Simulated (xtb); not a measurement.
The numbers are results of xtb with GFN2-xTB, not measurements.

```
xtb start.xyz --ohess tight --gfn 2 --chrg 0 --uhf 0 --iterations 400

# start.xyz
5

Br    -1.050323     1.913210    -0.625387
Ge     0.002682     0.001445     0.162717
Br     2.200090     0.011780    -0.567675
Br    -1.074413    -1.888710    -0.669667
H     -0.078036    -0.037725     1.700012
```

Output:

```
[...]
   3    -14.8487606 -0.310596E-10  0.793E-05    4.52     563.8  T

   *** convergence criteria satisfied after 3 iterations ***

         #    Occupation            Energy/Eh            Energy/eV
      -------------------------------------------------------------
         1        2.0000           -0.8725712             -23.7439
       ...           ...                  ...                  ...
         7        2.0000           -0.5046637             -13.7326
         8        2.0000           -0.4669451             -12.7062
         9        2.0000           -0.4669438             -12.7062
        10        2.0000           -0.4625807             -12.5875
        11        2.0000           -0.4595532             -12.5051
        12        2.0000           -0.4595513             -12.5050
        13        2.0000           -0.4558133             -12.4033 (HOMO)
        14                         -0.2898552              -7.8874 (LUMO)
        15                         -0.1897480              -5.1633
        16                         -0.1897281              -5.1628
        17                         -0.1380562              -3.7567
        18                         -0.0198022              -0.5388
       ...                                ...                  ...
        37                          1.6396869              44.6182
      -------------------------------------------------------------
                  HL-Gap            0.1659581 Eh            4.5159 eV
             Fermi-level           -0.3728343 Eh          -10.1453 eV


         :::::::::::::::::::::::::::::::::::::::::::::::::::::
         ::                     SUMMARY                     ::
         :::::::::::::::::::::::::::::::::::::::::::::::::::::
         :: total energy             -14.833893383761 Eh    ::
         :: gradient norm              0.000015456949 Eh/a0 ::
         :: HOMO-LUMO gap              4.515948743907 eV    ::
         ::.................................................::
         :: SCC energy               -14.848758330425 Eh    ::
         :: -> isotropic ES           -0.005246840565 Eh    ::
         :: -> anisotropic ES          0.005686599857 Eh    ::
         :: -> anisotropic XC         -0.011699077728 Eh    ::
         :: -> dispersion             -0.005636492283 Eh    ::
         :: repulsion energy           0.014864946664 Eh    ::
         :: add. restraining           0.000000000000 Eh    ::
         :: total charge              -0.000000000000 e     ::
         :::::::::::::::::::::::::::::::::::::::::::::::::::::

           -------------------------------------------------
          |                Numerical Hessian                |
           -------------------------------------------------
step length          :   0.00500
SCC accuracy         :   0.30000
Hessian scale factor :   1.00000
frozen atoms in %    :   0.00000    0
RMS gradient         :   0.00002
estimated CPU  time      0.01 min
estimated wall time      0.01 min

writing file <hessian>.

 projected vibrational frequencies (cm⁻¹)
eigval :       -0.00    -0.00    -0.00     0.00     0.00     0.00
eigval :       78.32    78.34   104.70   226.33   288.60   288.62
eigval :      586.46   586.54  1715.03
           -------------------------------------------------
          |                Property Printout                |
           -------------------------------------------------

    * Orbital Energies and Occupations

         #    Occupation            Energy/Eh            Energy/eV
      -------------------------------------------------------------
         1        2.0000           -0.8725712             -23.7439
         2        2.0000           -0.8725706             -23.7439
         3        2.0000           -0.8661064             -23.5680
         4        2.0000           -0.6858957             -18.6642
         5        2.0000           -0.5134654             -13.9721
         6        2.0000           -0.5046675             -13.7327
         7        2.0000           -0.5046636             -13.7326
         8        2.0000           -0.4669451             -12.7062
         9        2.0000           -0.4669438             -12.7062
        10        2.0000           -0.4625807             -12.5875
        11        2.0000           -0.4595531             -12.5051
        12        2.0000           -0.4595512             -12.5050
        13        2.0000           -0.4558133             -12.4033 (HOMO)
        14                         -0.2898552              -7.8874 (LUMO)
        15                         -0.1897480              -5.1633
        16                         -0.1897281              -5.1628
        17                         -0.1380562              -3.7567
        18                         -0.0198021              -0.5388
        19                         -0.0198007              -0.5388
        20                         -0.0147764              -0.4021
        21                         -0.0147757              -0.4021
        22                         -0.0074520              -0.2028
        23                          0.0014556               0.0396
        24                          0.0014559               0.0396
       ...                                ...                  ...
        37                          1.6396870              44.6182
      -------------------------------------------------------------
                  HL-Gap            0.1659581 Eh            4.5159 eV
             Fermi-level           -0.3728342 Eh          -10.1453 eV

     #   Z          covCN         q      C6AA      α(0)
     1  35 Br       0.849    -0.114   187.971    22.105
     2  32 Ge       3.450     0.329   169.082    23.556
     3  35 Br       0.849    -0.114   187.971    22.105
     4  35 Br       0.849    -0.114   187.971    22.105
     5   1 H        0.930     0.014     2.826     2.629

 Mol. C6AA /au·bohr⁶  :       3107.610935
 Mol. C8AA /au·bohr⁸  :     208915.243334
 Mol. α(0) /au        :         92.500014

Wiberg/Mayer (AO) data.
largest (>0.10) Wiberg bond orders for each atom

 ---------------------------------------------------------------------------
     #   Z sym  total        # sym  WBO       # sym  WBO       # sym  WBO
 ---------------------------------------------------------------------------
     1  35 Br   1.346 --     2 Ge   1.083
     2  32 Ge   3.964 --     4 Br   1.083     1 Br   1.083     3 Br   1.083
                             5 H    0.714
     3  35 Br   1.346 --     2 Ge   1.083
     4  35 Br   1.346 --     2 Ge   1.083
     5   1 H    1.000 --     2 Ge   0.714
 ---------------------------------------------------------------------------

Topologies differ in total number of bonds
Writing topology from bond orders to xtbtopo.mol

molecular dipole:
                 x           y           z       tot (Debye)
 q only:       -0.016      -0.008       0.524
   full:       -0.040      -0.019       1.300       3.306
molecular quadrupole (traceless):
                xx          xy          yy          xz          yz          zz
 q only:       -1.315       0.002      -1.319      -0.122      -0.058       2.634
  q+dip:       -5.031       0.006      -5.044      -0.466      -0.221      10.075
   full:       -4.714       0.006      -4.728      -0.437      -0.207       9.442

           -------------------------------------------------
          |                Geometry Summary                 |
           -------------------------------------------------

      molecular mass/u    :      313.3460742
   center of mass at/Å    :        0.0131216       0.0062105      -0.4240982
  moments of inertia/u·Å² :        0.6072835E+03   0.6073499E+03   0.1143767E+04
rotational constants/cm⁻¹ :        0.2775908E-01   0.2775605E-01   0.1473869E-01

 * 4 selected distances

     #   Z          #   Z                                           value/Å
     1  35 Br       2  32 Ge                                      2.3081077
     2  32 Ge       3  35 Br                                      2.3081371 (max)
     2  32 Ge       4  35 Br                                      2.3080968
     2  32 Ge       5   1 H                                       1.5312195 (min)

 * 2 distinct bonds (by element types)

   Z      Z             #   av. dist./Å        max./Å        min./Å
   1 H   32 Ge          1     1.5312195     1.5312195     1.5312195
  32 Ge  35 Br          3     2.3081139     2.3081371     2.3080968

           -------------------------------------------------
          |               Frequency Printout                |
           -------------------------------------------------
 projected vibrational frequencies (cm⁻¹)
eigval :       -0.00    -0.00    -0.00     0.00     0.00     0.00
eigval :       78.32    78.34   104.70   226.33   288.60   288.62
eigval :      586.46   586.54  1715.03
 reduced masses (amu)
   1: 78.40   2: 79.24   3: 78.32   4: 79.63   5: 78.28   6: 78.03   7: 78.91   8: 78.91
   9: 76.40  10: 77.06  11: 74.75  12: 74.75  13:  2.67  14:  2.67  15:  2.01
 IR intensities (km·mol⁻¹)
   1:  0.05   2:  0.41   3:  0.70   4:  0.24   5:  0.12   6:  0.01   7:  7.77   8:  7.65
   9: 18.56  10: 10.46  11:  9.60  12:  9.59  13:371.24  14:371.99  15:172.82
 Raman intensities (Ä⁴*amu⁻¹)
   1:  0.00   2:  0.00   3:  0.00   4:  0.00   5:  0.00   6:  0.00   7:  0.00   8:  0.00
Molecule has the following symmetry elements: (C3) 3*(sigma)
It seems to be the C3v point group
   9:  0.00  10:  0.00  11:  0.00  12:  0.00  13:  0.00  14:  0.00  15:  0.00
 output can be read by thermo (or use thermo option).
 writing <g98.out> molden fake output.
 recommended (thermochemical) frequency scaling factor: 1.0
           -------------------------------------------------
          |             Thermodynamic Functions             |
           -------------------------------------------------

c3v symmetry found (for desy threshold:  0.10E+00) used in thermo

          ...................................................
          :                      SETUP                      :
          :.................................................:
          :  # frequencies                           9      :
          :  # imaginary freq.                       0      :
          :  linear?                             false      :
          :  only rotor calc.                    false      :
          :  symmetry                              c3v      :
          :  rotational number                       3      :
          :  scaling factor                  1.0000000      :
          :  rotor cutoff                   50.0000000 cm⁻¹ :
          :  imag. cutoff                  -20.0000000 cm⁻¹ :
          :.................................................:

    mode    ω/cm⁻¹     T·S(HO)/kcal·mol⁻¹    T·S(FR)/kcal·mol⁻¹   T·S(vib)
   ------------------------------------------------------------------------
       1     78.32    -1.17249 ( 85.76%)    -0.92352 ( 14.24%)    -1.13702
       2     78.34    -1.17236 ( 85.77%)    -0.92346 ( 14.23%)    -1.13693
       3    104.70    -1.00325 ( 95.06%)    -0.83755 (  4.94%)    -0.99506
       4    226.33    -0.56883 ( 99.76%)    -0.60920 (  0.24%)    -0.56892
       5    288.60    -0.44191 ( 99.91%)    -0.53721 (  0.09%)    -0.44200
       6    288.62    -0.44187 ( 99.91%)    -0.53719 (  0.09%)    -0.44196
   ------------------------------------------------------------------------

   temp. (K)  partition function   enthalpy   heat capacity  entropy
                                   cal/mol     cal/K/mol   cal/K/mol   J/K/mol
 298.15  VIB   76.6                 2514.150     12.893     16.789
         ROT  0.523E+06              888.752      2.981     29.148
         INT  0.400E+08             3402.903     15.874     45.937
         TR   0.537E+28             1481.254      4.968     43.103
         TOT                        4884.1565    20.8423    89.0402   372.5442

       T/K    H(0)-H(T)+PV         H(T)/Eh          T*S/Eh         G(T)/Eh
   ------------------------------------------------------------------------
    298.15    0.778340E-02    0.167888E-01    0.423059E-01   -0.255170E-01
   ------------------------------------------------------------------------

         :::::::::::::::::::::::::::::::::::::::::::::::::::::
         ::                  THERMODYNAMIC                  ::
         :::::::::::::::::::::::::::::::::::::::::::::::::::::
         :: total free energy         -14.859410415517 Eh   ::
         ::.................................................::
         :: total energy              -14.833893383761 Eh   ::
         :: zero point energy           0.009005442064 Eh   ::
         :: G(RRHO) w/o ZPVE           -0.034522473821 Eh   ::
         :: G(RRHO) contrib.           -0.025517031757 Eh   ::
         :::::::::::::::::::::::::::::::::::::::::::::::::::::

optimized geometry written to: xtbopt.xyz

           -------------------------------------------------
          | TOTAL ENERGY              -14.833893383761 Eh   |
          | TOTAL ENTHALPY            -14.817104542862 Eh   |
          | TOTAL FREE ENERGY         -14.859410415517 Eh   |
          | GRADIENT NORM               0.000015519124 Eh/α |
          | HOMO-LUMO GAP               4.515949399904 eV   |
           -------------------------------------------------

------------------------------------------------------------------------
```

Cost: about 0.5 core-seconds (a rough figure).
